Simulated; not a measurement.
## zigzag graphene nanoribbon (N = 3, H/H2 edges): bands by functional and under strain

What gap, if any, does the zigzag graphene nanoribbon (N = 3, H/H2 edges) have, and how does it change with the functional and under strain?

Method: DFT PBE, plane waves, PAW; relaxation of a wire's period, in the first sound run; inputs show where later runs differ.

### Step 1. The structure

The cell holds 9 atoms: 3 H and 6 C. Cell: a = 13.700 Å, b = 8.760 Å, c = 2.460 Å, α = 90.0°, β = 90.0°, γ = 90.0°. Vacuum lies along a and b. The structure's axis is c.

Structure file:

```cif
data_structure
_symmetry_space_group_name_H-M 'P 1'
_symmetry_Int_Tables_number 1
_cell_length_a 13.7000
_cell_length_b 8.7600
_cell_length_c 2.4595
_cell_angle_alpha 90.000
_cell_angle_beta 90.000
_cell_angle_gamma 90.000
_cell_volume 295.17
loop_
_atom_site_label
_atom_site_type_symbol
_atom_site_fract_x
_atom_site_fract_y
_atom_site_fract_z
_atom_site_occupancy
H1 H 0.25547 0.50000 0.00000 1
C2 C 0.33358 0.50000 0.00000 1
C3 C 0.54088 0.50000 0.00000 1
C4 C 0.64453 0.50000 0.00000 1
C5 C 0.38540 0.50000 0.50000 1
C6 C 0.48905 0.50000 0.50000 1
C7 C 0.69635 0.50000 0.50000 1
H8 H 0.74453 0.60046 0.50000 1
H9 H 0.74453 0.39954 0.50000 1
```

### Step 2. Relaxation of atoms and period

Band widths follow the bond lengths, so the wire is relaxed first. The atoms and the third cell vector are free; the box across stays fixed as vacuum. Moments are seeded so that a magnetic state can form if it lies lower. A Fermi-Dirac smearing is set since the result may be a metal. The pressure printed is a third of the stress's trace over the whole box, vacuum included; only the stress along the axis is relaxed.

Input file input.yaml:

```yaml
crystal:
  lattice:
    - [13.7, 0.0, 0.0]
    - [0.0, 8.76, 0.0]
    - [0.0, 0.0, 2.4595121467]
  atoms:
    - { symbol: H, position: [0.255474453, 0.5, 0.0] }
    - { symbol: C, position: [0.333576642, 0.5, 0.0], spin: 0.5 }
    - { symbol: C, position: [0.540875912, 0.5, 0.0] }
    - { symbol: C, position: [0.644525547, 0.5, 0.0] }
    - { symbol: C, position: [0.38540146, 0.5, 0.5] }
    - { symbol: C, position: [0.489051095, 0.5, 0.5] }
    - { symbol: C, position: [0.696350365, 0.5, 0.5], spin: -0.5 }
    - { symbol: H, position: [0.744525547, 0.600456621, 0.5] }
    - { symbol: H, position: [0.744525547, 0.399543379, 0.5] }
magnetization:
  spin_polarized: true
kpoints:
  mp_grid: { grid: [1, 1, 33] }
scf:
  occupations: { method: fermi_dirac, width: 0.05 }
hamiltonian:
  xc: pbe
relax:
  cell: { fix: [a, b, alpha, beta, gamma] }
  max_steps: 60
```

Started as:

```
> dft run input.yaml --threads 8 --pin off --max-ram 16384MiB --backend cpu --events-out ev --progress --plain --runs-dir out
```

Numbers of over 12 decimals in the logs are rounded to 6 here.

Log:

```text
Engine: dft, x86_64-unknown-linux-gnu
Pseudopotentials: kind: paw
Pseudopotential: H, paw, valence charge 1, recommended cutoff 420 eV (normal), H.paw
Pseudopotential: C, paw, valence charge 4, recommended cutoff 420 eV (normal), C.paw
Functional definition: PBE
  parameter kappa = 0.804
  parameter beta = 0.066725
  exchange = pbe_x(kappa = kappa, mu = beta*pi^2/3)
  correlation = pbe_c(beta = beta)
Crystal: 9 atoms, lattice volume = 295.171 Å³
Basis set: ecut = 420 eV, 5729 PW (Γ), exchange–correlation on 192×120×36 points (8 copies of the dense FFT grid, shifted against one another)
Bands: 23, of which v1, the nominal top of the filled ones, is band 14 counted from 1 (13 counted from 0)
Symmetry: 4 space group operations
Space group: Pmm2 (ITA 25), of the structure as read, at distance tolerance 6.7e-5 Å
Magnetic group: BNS 25.57 (UNI 155), of the structure as read, at distance tolerance 6.7e-5 Å
k-points: 17 of 33
Non-local potential: H, projectors of the file, l = 0: 2, l = 1: 1
Non-local potential: C, projectors of the file, l = 0: 2, l = 1: 2, l = 2: 1
PAW form: soft (Blöchl's): semilocal exchange-correlation on the pseudo side does not see the compensation charge
PAW one-centre angular grid: H, 110 points (default); XC on 64 Gauss nodes
PAW one-centre angular grid: C, 110 points (default); XC on 64 Gauss nodes
Initial density: superposition of atomic densities (neutral atoms: chi_scale 0, normalization atom)
Starting moments: Σ|m| = 1 μB on 2 of 9 sites
Starting magnetic order: compensated ferrimagnet; no operation exchanges its spin sublattices
Initial wavefunctions: pseudopotential atomic-orbital guess
Functional: x = pbe(κ = 0.804, μ = 0.219515), c = pbe(β = 0.066725)
SCF iter   1: F=—  HF=-1557.584210 eV  |F-HF|=—  |Δ(HF+E_count)|=         —  Δρ=3.39e-2 (↑3.39e-2 ↓3.38e-2)  dr2=1.53e1  dr2_m=1.26e-1  M=0.022 μB ∫|m|=0.204 μB  β_m=0.30  ethr=3.10e-3  ⟨swp⟩=7.5  Hψ=4733  notcnv=0  defer=13
preconditioner: auto → LDOS  [metal: Δε(μ)=0.065 eV  Ē_g=15.692 eV  σ=0.050 eV  W_gap=0.31  n_scr=30 (ndim 8)  ℏωp=10.6 eV  f_vac=0.642  D(μ)=1.71/eV (n_scr^D=10)]
spin=Collinear: LDOS preconditioning applied to the charge; magnetization (m = ρ↑ − ρ↓) channel mixes plain (no charge-response kernel on spin).
SCF iter   2: F=—  HF=-1554.159681 eV  |F-HF|=—  |Δ(HF+E_count)|=    3.42e0  Δρ=2.19e-2 (↑2.19e-2 ↓2.17e-2)  dr2=6.19e0  dr2_m=5.84e-2  M=0.087 μB ∫|m|=0.217 μB  β_m=0.30  ethr=3.10e-3  ⟨swp⟩=2.9  Hψ=1796  notcnv=0  defer=126
SCF iter   3: F=—  HF=-1552.021440 eV  |F-HF|=—  |Δ(HF+E_count)|=    2.14e0  Δρ=8.33e-3 (↑8.33e-3 ↓7.43e-3)  dr2=5.22e-1  dr2_m=3.52e-2  M=0.314 μB ∫|m|=0.401 μB  β_m=0.30  ethr=3.10e-3  ⟨swp⟩=5.0  Hψ=2544  notcnv=0  defer=122
SCF iter   4: F=—  HF=-1552.068581 eV  |F-HF|=—  |Δ(HF+E_count)|=   4.71e-2  Δρ=6.56e-3 (↑6.56e-3 ↓4.51e-3)  dr2=2.39e-1  dr2_m=3.18e-2  M=0.469 μB ∫|m|=0.545 μB  β_m=0.30  ethr=1.93e-3  ⟨swp⟩=2.0  Hψ=1074  notcnv=0  defer=124
SCF iter   5: F=—  HF=-1552.106487 eV  |F-HF|=—  |Δ(HF+E_count)|=   3.79e-2  Δρ=4.93e-3 (↑4.93e-3 ↓3.37e-3)  dr2=1.01e-1  dr2_m=3.47e-2  M=0.627 μB ∫|m|=0.708 μB  β_m=0.30  ethr=8.85e-4  ⟨swp⟩=3.7  Hψ=1318  notcnv=0  defer=127
SCF iter   6: F=—  HF=-1552.132987 eV  |F-HF|=—  |Δ(HF+E_count)|=   2.65e-2  Δρ=4.77e-3 (↑4.77e-3 ↓3.77e-3)  dr2=6.34e-2  dr2_m=4.29e-2  M=0.795 μB ∫|m|=0.889 μB  β_m=0.30  ethr=3.75e-4  ⟨swp⟩=2.1  Hψ=876  notcnv=0  defer=129
SCF iter   7: F=—  HF=-1552.163921 eV  |F-HF|=—  |Δ(HF+E_count)|=   3.09e-2  Δρ=4.54e-3 (↑4.54e-3 ↓3.81e-3)  dr2=4.48e-2  dr2_m=4.35e-2  M=0.917 μB ∫|m|=1.034 μB  β_m=0.30  ethr=2.35e-4  ⟨swp⟩=2.1  Hψ=886  notcnv=0  defer=129
SCF iter   8: F=—  HF=-1552.189387 eV  |F-HF|=—  |Δ(HF+E_count)|=   2.55e-2  Δρ=3.77e-3 (↑3.77e-3 ↓3.52e-3)  dr2=2.65e-2  dr2_m=3.37e-2  M=0.972 μB ∫|m|=1.117 μB  β_m=0.30  ethr=1.66e-4  ⟨swp⟩=2.7  Hψ=1309  notcnv=0  defer=127
SCF iter   9: F=—  HF=-1552.210393 eV  |F-HF|=—  |Δ(HF+E_count)|=   2.10e-2  Δρ=2.96e-3 (↑2.96e-3 ↓2.89e-3)  dr2=1.23e-2  dr2_m=2.23e-2  M=0.988 μB ∫|m|=1.164 μB  β_m=0.30  ethr=9.81e-5  ⟨swp⟩=2.7  Hψ=1020  notcnv=0  defer=127
Mixer restart at iter 9: flushing history
spin-set hold released at iteration 9 (site moments contracting): the magnetisation degrees of freedom join the quasi-Newton model from the next iteration; the mixer history was flushed
SCF iter  10: F=—  HF=-1552.223176 eV  |F-HF|=—  |Δ(HF+E_count)|=   1.28e-2  Δρ=2.40e-3 (↑2.40e-3 ↓2.28e-3)  dr2=7.91e-3  dr2_m=1.43e-2  M=0.994 μB ∫|m|=1.198 μB  β_m=0.57  ethr=4.54e-5  ⟨swp⟩=2.0  Hψ=999  notcnv=0  defer=129
SCF iter  11: F=—  HF=-1552.245155 eV  |F-HF|=—  |Δ(HF+E_count)|=   2.20e-2  Δρ=5.84e-4 (↑3.63e-4 ↓5.84e-4)  dr2=6.96e-4  dr2_m=5.44e-4  M=0.999 μB ∫|m|=1.309 μB  β_m=0.68  ethr=2.93e-5  ⟨swp⟩=2.9  Hψ=1462  notcnv=0  defer=129
SCF iter  12: F=—  HF=-1552.245923 eV  |F-HF|=—  |Δ(HF+E_count)|=   7.68e-4  Δρ=2.57e-4 (↑2.57e-4 ↓1.44e-4)  dr2=1.56e-4  dr2_m=8.92e-5  M=0.999 μB ∫|m|=1.335 μB  β_m=0.72  ethr=2.58e-6  ⟨swp⟩=2.2  Hψ=1538  notcnv=0  defer=129
SCF iter  13: F=—  HF=-1552.246035 eV  |F-HF|=—  |Δ(HF+E_count)|=   1.12e-4  Δρ=7.86e-5 (↑4.90e-5 ↓7.86e-5)  dr2=3.04e-5  dr2_m=6.85e-6  M=0.999 μB ∫|m|=1.342 μB  β_m=0.64  ethr=5.76e-7  ⟨swp⟩=2.1  Hψ=1208  notcnv=0  defer=129
SCF iter  14: F=—  HF=-1552.246013 eV  |F-HF|=—  |Δ(HF+E_count)|=   2.23e-5  Δρ=2.69e-5 (↑2.69e-5 ↓2.29e-5)  dr2=1.15e-6  dr2_m=1.41e-6  M=0.999 μB ∫|m|=1.344 μB  β_m=0.69  ethr=1.12e-7  ⟨swp⟩=2.0  Hψ=1141  notcnv=0  defer=130
SCF iter  15: F=—  HF=-1552.246015 eV  |F-HF|=—  |Δ(HF+E_count)|=   1.98e-6  Δρ=1.04e-5 (↑1.04e-5 ↓8.83e-6)  dr2=1.97e-7  dr2_m=2.12e-7  M=0.999 μB ∫|m|=1.345 μB  β_m=0.75  ethr=4.27e-9  ⟨swp⟩=2.4  Hψ=1151  notcnv=0  defer=130
SCF iter  16: F=—  HF=-1552.246015 eV  |F-HF|=—  |Δ(HF+E_count)|=   4.46e-7  Δρ=4.17e-6 (↑2.77e-6 ↓4.17e-6)  dr2=9.50e-8  dr2_m=2.12e-8  M=0.999 μB ∫|m|=1.346 μB  β_m=0.69  ethr=3.70e-10  ⟨swp⟩=4.9  Hψ=2538  notcnv=0
SCF iter  17: F=—  HF=-1552.246015 eV  |F-HF|=—  |Δ(HF+E_count)|=   2.50e-8  Δρ=1.71e-6 (↑1.71e-6 ↓8.21e-7)  dr2=7.33e-9  dr2_m=3.38e-9  M=0.999 μB ∫|m|=1.346 μB  β_m=0.66  ethr=3.52e-10  ⟨swp⟩=4.6  Hψ=2253  notcnv=0
SCF iter  18: F=—  HF=-1552.246015 eV  |F-HF|=—  |Δ(HF+E_count)|=   4.45e-9  Δρ=6.21e-7 (↑5.05e-7 ↓6.21e-7)  dr2=1.86e-10  dr2_m=8.22e-10  M=0.999 μB ∫|m|=1.346 μB  β_m=0.82  ethr=2.72e-11  ⟨swp⟩=3.2  Hψ=1811  notcnv=0
SCF iter  19: F=-1552.246015 eV  HF=-1552.246015 eV  |F-HF|=1.20e-10  |Δ(HF+E_count)|=   1.24e-9  Δρ=2.34e-7 (↑2.34e-7 ↓1.50e-7)  dr2=1.39e-10  dr2_m=7.93e-11  M=0.999 μB ∫|m|=1.346 μB  ethr=1.00e-12  ⟨swp⟩=3.0  Hψ=1730  notcnv=0
[...]
the starting moments, 1 μB in size (2 sites), cancel, and the state that the SCF closed on does not: its net magnetisation is 1.0e0 μB in size, over 0.1 of its absolute magnetisation of 1.3e0 μB.
SCF 3 converged in 8 iterations: F = -1552.496186 eV  dr2 = 9.10e-8
  greatest PAW one-centre occupation: 0.676 electrons in one spin orbital (limit 2), on the C atom at site 2 (counted from 0), in its partial waves of l = 0
relax step   3: F+E_penalty+E_count = -1552.49618646 eV  Δ(F+E_penalty+E_count) = -3.471e-2 eV  max|allowed force component| = 2.804e-1 eV/Å  Δτ_max = 0.0183 Å  P = +0.075 GPa  Ω = 299.296 Å³  energy of the carried Pulay correction = -3.068e-3 eV  fix = [a, b, alpha, beta, gamma]  reactions: a +0.065, b -0.014 GPa  (8 SCF iters, dr2 threshold 9.00e-7 eV, accepted)
[...]
relax step   4: F+E_penalty+E_count = -1552.49719233 eV  Δ(F+E_penalty+E_count) = -1.006e-3 eV  max|allowed force component| = 1.322e-2 eV/Å  Δτ_max = 0.0062 Å  P = -0.015 GPa  Ω = 299.533 Å³  energy of the carried Pulay correction = -3.243e-3 eV  fix = [a, b, alpha, beta, gamma]  reactions: a -0.023, b -0.015 GPa  (7 SCF iters, dr2 threshold 9.00e-7 eV, accepted)
[...]
relax step   5: F+E_penalty+E_count = -1552.49720639 eV  Δ(F+E_penalty+E_count) = -1.407e-5 eV  max|allowed force component| = 1.964e-3 eV/Å  Δτ_max = 0.0006 Å  P = -0.004 GPa  Ω = 299.524 Å³  energy of the carried Pulay correction = -3.236e-3 eV  fix = [a, b, alpha, beta, gamma]  reactions: a -0.004, b -0.010 GPa  (5 SCF iters, dr2 threshold 1.09e-8 eV, accepted)
Initial wavefunctions: pseudopotential atomic-orbital guess (no wavefunctions were taken with the density)
iter 1 solved again at ethr=2.45e-7 eV; its pass at ethr=3.10e-3 eV (dr2=6.61e-5 eV) is discarded
SCF iter   1: F=—  HF=-1552.499559 eV  |F-HF|=—  |Δ(HF+E_count)|=         —  Δρ=4.03e-5 (↑4.03e-5 ↓3.73e-5)  dr2=1.31e-6  dr2_m=2.53e-8  M=0.999 μB ∫|m|=1.354 μB  β_m=0.30  ethr=2.45e-7  ⟨swp⟩=3.1  Hψ=6860  notcnv=0
preconditioner: auto → Resta (q_TF=auto, 1.827 Å⁻¹)  ε∞=1.7  [insulator: Δε(μ)=0.671 eV  Ē_g=13.768 eV  σ=0.050 eV  W_gap=1.00  n_scr=30 (ndim 8)  ℏωp=11.1 eV  f_vac=0.696  D(μ)=0.01/eV (n_scr^D=0)  ε∞_Penn≈1.7  vacuum switching on, ρ_ref=1.4e-2 e/Å³]
spin=Collinear: Resta preconditioning applied to the charge; magnetization (m = ρ↑ − ρ↓) channel mixes plain (no charge-response kernel on spin).
SCF iter   2: F=—  HF=-1552.500035 eV  |F-HF|=—  |Δ(HF+E_count)|=   4.76e-4  Δρ=2.82e-5 (↑2.82e-5 ↓2.62e-5)  dr2=6.00e-7  dr2_m=1.22e-8  M=0.999 μB ∫|m|=1.354 μB  β_m=0.61  ethr=4.87e-9  ⟨swp⟩=2.2  Hψ=1097  notcnv=0
SCF iter   3: F=—  HF=-1552.500700 eV  |F-HF|=—  |Δ(HF+E_count)|=   6.64e-4  Δρ=2.45e-6 (↑2.45e-6 ↓2.25e-6)  dr2=1.63e-8  dr2_m=1.41e-10  M=0.999 μB ∫|m|=1.354 μB  β_m=0.66  ethr=2.22e-9  ⟨swp⟩=2.5  Hψ=1584  notcnv=0
SCF iter   4: F=—  HF=-1552.500710 eV  |F-HF|=—  |Δ(HF+E_count)|=   1.08e-5  Δρ=6.23e-7 (↑6.23e-7 ↓5.21e-7)  dr2=6.34e-9  dr2_m=3.44e-11  M=0.999 μB ∫|m|=1.354 μB  β_m=0.66  ethr=6.04e-11  ⟨swp⟩=2.9  Hψ=1336  notcnv=0
SCF iter   5: F=—  HF=-1552.500747 eV  |F-HF|=—  |Δ(HF+E_count)|=   3.68e-5  Δρ=3.27e-7 (↑3.27e-7 ↓2.85e-7)  dr2=2.95e-9  dr2_m=1.64e-11  M=0.999 μB ∫|m|=1.354 μB  β_m=0.58  ethr=2.35e-11  ⟨swp⟩=3.0  Hψ=1467  notcnv=0
SCF iter   6: F=—  HF=-1552.500747 eV  |F-HF|=—  |Δ(HF+E_count)|=   8.28e-9  Δρ=1.37e-7 (↑1.37e-7 ↓1.17e-7)  dr2=4.17e-10  dr2_m=3.89e-12  M=0.999 μB ∫|m|=1.354 μB  β_m=0.59  ethr=1.09e-11  ⟨swp⟩=1.8  Hψ=972  notcnv=0
SCF iter   7: F=-1552.500747 eV  HF=-1552.500747 eV  |F-HF|=2.73e-10  |Δ(HF+E_count)|=  8.42e-10  Δρ=4.07e-8 (↑3.97e-8 ↓4.07e-8)  dr2=2.77e-11  dr2_m=8.08e-13  M=0.999 μB ∫|m|=1.354 μB  ethr=1.00e-12  ⟨swp⟩=4.9  Hψ=2390  notcnv=0
the starting moments, 1 μB in size (2 sites), cancel, and the state that the SCF closed on does not: its net magnetisation is 1.0e0 μB in size, over 0.1 of its absolute magnetisation of 1.3e0 μB.
SCF 6 converged in 7 iterations: F = -1552.500747 eV  dr2 = 2.77e-11
relax step   6: F+E_penalty+E_count = -1552.50074720 eV  Δ(F+E_penalty+E_count) = -3.541e-3 eV  max|allowed force component| = 3.536e-3 eV/Å  Δτ_max = 0.0000 Å  P = +0.012 GPa  Ω = 299.524 Å³  fix = [a, b, alpha, beta, gamma]  reactions: a +0.001, b +0.004 GPa  stress off target by 2.97e-2 GPa on what of the cell is left free  SCF on the basis re-selected at this cell (its energy is not comparable with the rows above)  (7 SCF iters)
basis re-selected at this cell: Δ(F+E_penalty+E_count) = -3.541e-3 eV, ΔP = +0.016 GPa vs the last step (what re-selecting the basis moved, of the pressure what is left beyond the Pulay correction that the steps carried, after the strain that the cell walked since its last selection, with what the two solves' SCF thresholds leave and, on support functions, any second-order correction that the steps lacked; it is no m [...]
SCF converged after 7 iterations
Magnetization: 0.9995 μB (13.9997 up, 13.0003 down)
Absolute magnetization: 1.3543 μB (∫|ρ↑−ρ↓|, with the PAW one-centre terms)
Spin contamination: 0.0182 ħ² per cell (⟨S²⟩ above its minimum at these occupations)
Per-site moments (μB) at R_I (Å): [(-0.00321595, 0.450512), (0.080079, 0.450512), (-0.040799, 0.572624), (0.151384, 0.572624), (-0.041978, 0.586600), (0.117255, 0.589644), (-0.010561, 0.460193), (0.026210, 0.460193), (0.026210, 0.460193)]
Free energy (F): -1552.500747 eV
Harris-Foulkes:  -1552.500747 eV  (|F-HF|=2.73e-10)
Internal energy: -1552.500534 eV  (E = F + TS)
E sigma→0 (E₀):  -1552.500641 eV
Entropy (-TS):   -0.000213 eV (-0.024 meV/atom)
Fermi energy:    -1.446294 eV
--- Per-component energies (eV) ---
  E_band       = -278.475034
  E_kinetic    = 585.840777
  E_local      = -5057.203573  (includes V_loc(G=0)·N_el)
  E_nonlocal   = 168.243879
  E_hartree    = 2229.024648
  E_xc         = -314.493715
  E_vxc        = -390.591849  (∫ρ·V_xc dr)
  E_paw        = -597.641486  (= ΣΔE_a)
  E_vpaw       = -42.809765  (= ΣTr[D̂ρ^β])
  E_aug_tail   = -0.003975  (compensation charges beyond the density's cutoff)
  E_ewald      = 1433.732911
  E_smearing   = -0.000213  (= −TS)
  E_closure    = -0.000000  (closes the sum)
  Σ components = -1552.500747   (vs F -1552.500747, Δ=0.00e0)
--- Forces (eV/Å), atoms counted from 1 ---
  atom   1  H      0.00037876     0.00000000     0.00000000
  atom   2  C     -0.00164895     0.00000000     0.00000000
  atom   3  C      0.00145227     0.00000000     0.00000000
  atom   4  C     -0.00055019     0.00000000     0.00000000
  atom   5  C      0.00132882     0.00000000     0.00000000
  atom   6  C     -0.00278484     0.00000000     0.00000000
  atom   7  C      0.00353574     0.00000000     0.00000000
  atom   8  H     -0.00085615    -0.00227842     0.00000000
  atom   9  H     -0.00085615     0.00227842     0.00000000
  max |Σ_I F_I| component: 7.00e-7 eV/Å
--- Stress (GPa, compression-positive) ---
        0.000892       0.000000       0.000000
        0.000000       0.004314       0.000000
        0.000000       0.000000       0.029675
  P = ⅓ Tr σ = 0.0116 GPa (0.116 kbar)
--- Relaxed structure (5 steps of the walk, 5 accepted, 1 SCFs on fresh bases) ---
  F+E_penalty+E_count = -1552.50074720 eV   max|allowed force component| = 3.536e-3 eV/Å   (the final SCF, on the basis selected at the relaxed cell)
  cell:  # Å, volume = 299.5241 Å³
    - [13.7, 0.0, 0.0]
    - [0.0, 8.76, 0.0]
    - [0.0, 0.0, 2.495784]
  atoms:
    - { symbol: H, position: [0.253030, 0.5, 0.0] }
    - { symbol: C, position: [0.332749, 0.5, 0.0] }
    - { symbol: C, position: [0.539581, 0.5, 0.0] }
    - { symbol: C, position: [0.640908, 0.5, 0.0] }
    - { symbol: C, position: [0.382525, 0.5, 0.5] }
    - { symbol: C, position: [0.486864, 0.5, 0.5] }
    - { symbol: C, position: [0.698801, 0.5, 0.5] }
    - { symbol: H, position: [0.749924, 0.599128, 0.5] }
    - { symbol: H, position: [0.749924, 0.400872, 0.5] }
```

Wall time 26 s (8 threads of AMD EPYC 7R43, shared host); peak memory 0.81 GiB; 3.1 min of CPU time.

Step by step:

```csv
step,energy less that of the first step (eV),largest force component (eV/Å),pressure (GPa),volume (Å³)
1,0.0000,4.3248,1.90,295.17
2,-0.2155,1.7790,0.61,297.85
3,-0.2502,0.2804,0.07,299.30
4,-0.2512,0.0132,-0.02,299.53
5,-0.2512,0.0020,0.00,299.52
6*,-0.2547,0.0035,0.01,299.52
```

Relaxation steps marked * repeat the geometry before them on a plane-wave basis chosen anew for their cell, so energy and pressure can jump there.

The run keeps the 4 symmetry operations that it works with, so distortions that break them were not tested.

```csv
cell as run,before,after,change
c (Å),2.460,2.496,+1.5 %
```

The atoms that moved most (Å, along periodic axes as changes of fractional coordinates times the final cell, across vacuum about the mean position):

```
atom      dx      dy     dz  length
  H8   0.074  -0.012  0.000   0.075
  H9   0.074   0.012  0.000   0.075
  C4  -0.050   0.000  0.000   0.050
  C5  -0.039   0.000  0.000   0.039
  C7   0.034   0.000  0.000   0.034
  H1  -0.033   0.000  0.000   0.033
  C6  -0.030   0.000  0.000   0.030
  C3  -0.018   0.000  0.000   0.018
```

This step gave:

```yaml
energy_at_zero_smearing: -1552.5006 eV
total_moment: 0.9995 μB
absolute_moment: 1.354 μB
cell_length_along_the_wire: 2.496 Å
```

Site moment by atom:

```csv
atom,site moment (μB)
H1,-0.003
C2,0.080
C3,-0.041
C4,0.151
C5,-0.042
C6,0.117
C7,-0.011
H8,0.026
H9,0.026
```

The cell's length comes to 2.496 Å with an absolute moment of 1.35 μB a cell.

[end of part 1 of 4]

[Logs are printed without paths, hosts, clocks, repeated set-up lines and the standing remarks that a program may print on its own settings, such as how far it seeks lower states.]

[Hosts, paths, dates, database ids (printed as entryN), source tags and the programs' standing remarks are cut or masked in the printed files.]
